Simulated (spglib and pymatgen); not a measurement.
A powder of TbTiGe is tetragonal.

Simulated powder pattern, Cu Kα, λ = 1.54184 Å (kinematic, ideal powder, no thermal factors, no anomalous dispersion; the 18 strongest lines at most, above 1 %, up to 2θ = 90°):

| 2θ (°) | I/Imax (%) |
|---|---|
| 11.40 | 13 |
| 22.91 | 14 |
| 24.84 | 21 |
| 31.30 | 72 |
| 31.97 | 100 |
| 33.41 | 64 |
| 34.66 | 28 |
| 39.14 | 70 |
| 41.43 | 27 |
| 44.86 | 61 |
| 52.28 | 14 |
| 56.14 | 41 |
| 57.90 | 25 |
| 62.70 | 15 |
| 64.26 | 28 |
| 65.31 | 19 |
| 78.85 | 17 |
| 81.77 | 28 |

Problem. Index the lines and give the lattice centring and cell parameters.

Solution. Centring P, a = b = 4.0411 Å, c = 7.7648 Å, α = β = γ = 90.00°. Lines: 11.40° (001), 22.91° (002), 24.84° (101), 31.30° (110), 31.97° (102), 33.41° (111), 34.66° (003), 39.14° (112), 41.43° (103), 44.86° (200), 52.28° (104), 56.14° (212), 57.90° (203), 62.70° (213), 64.26° (105), 65.31° (220), 78.85° (312), 81.77° (215). The structure behind the pattern has space group P4/nmm, origin choice 1 (No. 129); the lines alone need not fix it.

The structure is the DFT-relaxed one (GGA, GGA+U or r2SCAN) of Materials Project entry mp-21433. By spglib and pymatgen, symprec 0.01 Å.
